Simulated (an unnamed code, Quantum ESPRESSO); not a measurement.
An unnamed-code input for a self-consistent single point of CoAgO₂ (P1, 8 atoms in the cell) (DFT, LDA (PW92), plane waves, PAW files made with PBE):

Input for the unnamed code:
```yaml
# CoAgO2
crystal:
  lattice:
    - [2.861520, 0.000000, 0.000000]
    - [-1.430760, 2.478149, 0.000000]
    - [0.000000, 0.000000, 12.285690]
  atoms:
    - { symbol: Co, position: [0.001525, -0.010979, -0.001797] }
    - { symbol: Co, position: [0.032151, 0.022265, 0.495478] }
    - { symbol: Ag, position: [0.687359, 0.340280, 0.753631] }
    - { symbol: Ag, position: [0.311176, 0.653148, 0.249525] }
    - { symbol: O, position: [0.671044, 0.360914, 0.578859] }
    - { symbol: O, position: [0.340457, 0.669060, 0.430442] }
    - { symbol: O, position: [0.312337, 0.651698, 0.073994] }
    - { symbol: O, position: [0.643950, 0.313613, 0.919867] }
kpoints:
  mp_grid: { grid: [6, 6, 2] }
hamiltonian:
  xc: lda
  pseudopotentials: { paw: { folder: ./paw }, kind: paw }
scf:
  occupations: { method: fixed }
output:
  forces: true
  eigenvalues: true
  stress: true
```

Problem. Translate this input to Quantum ESPRESSO.

Solution. This is the input that was run; spellings and numerical settings could be chosen otherwise.

```fortran
&control
 calculation = 'scf',
 prefix = 'coago2',
 outdir = './work',
 pseudo_dir = './',
 tprnfor = .true.,
 tstress = .true.,
/
&system
 ibrav = 0,
 nat = 8,
 ntyp = 3,
 ecutwfc = 55,
 ecutrho = 385,
 occupations = 'fixed',
 nbnd = 38,
/
&electrons
 conv_thr = 1.0e-11,
 mixing_beta = 0.3,
/
ATOMIC_SPECIES
Co    58.9332  Co.pz-n-kjpaw_psl.1.0.0.UPF
Ag   107.8682  Ag.pz-n-kjpaw_psl.1.0.0.UPF
O     15.9990  O.pz-n-kjpaw_psl.1.0.0.UPF
ATOMIC_POSITIONS crystal
Co    0.00152500   -0.01097900   -0.00179700
Co    0.03215100    0.02226500    0.49547800
Ag    0.68735900    0.34028000    0.75363100
Ag    0.31117600    0.65314800    0.24952500
O     0.67104400    0.36091400    0.57885900
O     0.34045700    0.66906000    0.43044200
O     0.31233700    0.65169800    0.07399400
O     0.64395000    0.31361300    0.91986700
K_POINTS automatic
6 6 2  0 0 0
CELL_PARAMETERS bohr
   5.40748910     0.00000000     0.00000000
  -2.70374455     4.68302291     0.00000000
   0.00000000     0.00000000    23.21658935
```

Basis settings and potentials, where a program has them, do not carry over. This input uses DFT, LDA (PZ), plane waves, PSlibrary PAW (LDA) pseudopotentials. LDA parametrisations can differ slightly between programs.

The starting cell comes from a database of computed structures (which also holds hypothetical and non-ambient phases and stackings), without a prior relaxation at this level. Its atoms were displaced at random from the sites of space group no. 194.
